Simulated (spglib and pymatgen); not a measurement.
## KYb$_{3}$F$_{10}$ in Fm-3m

Space group Fm-3m (No. 225); a = 11.648 Å, b = 11.648 Å, c = 11.648 Å, α = 90.00°, β = 90.00°, γ = 90.00°

```
atom  site  symmetry       x       y       z
----  ----  --------  ------  ------  ------
K       8c      -43m  0.2500  0.2500  0.2500
Yb     24e      4m.m  0.0000  0.0000  0.2719
F      48h      m.m2  0.0000  0.1683  0.1683
F      32f       .3m  0.3865  0.3865  0.3865
```

Problem. Do the factor-group analysis of the Γ-point phonons.

Solution. Point group m-3m, 28 atoms in the primitive cell, 84 modes. Γ = 3A1g + A2g + 4Eg + 4T1g + 6T2g + 2A2u + 2Eu + 8T1u + 4T2u. Acoustic: T1u. IR active: 7T1u. Raman active: 3A1g + 4Eg + 6T2g. Silent: A2g + 4T1g + 2A2u + 2Eu + 4T2u. (Labels as in phonopy's character tables, standard setting.)

Coordinates from mp-640562 of the Materials Project (computed, not measured). By spglib and pymatgen, symprec 0.01 Å.
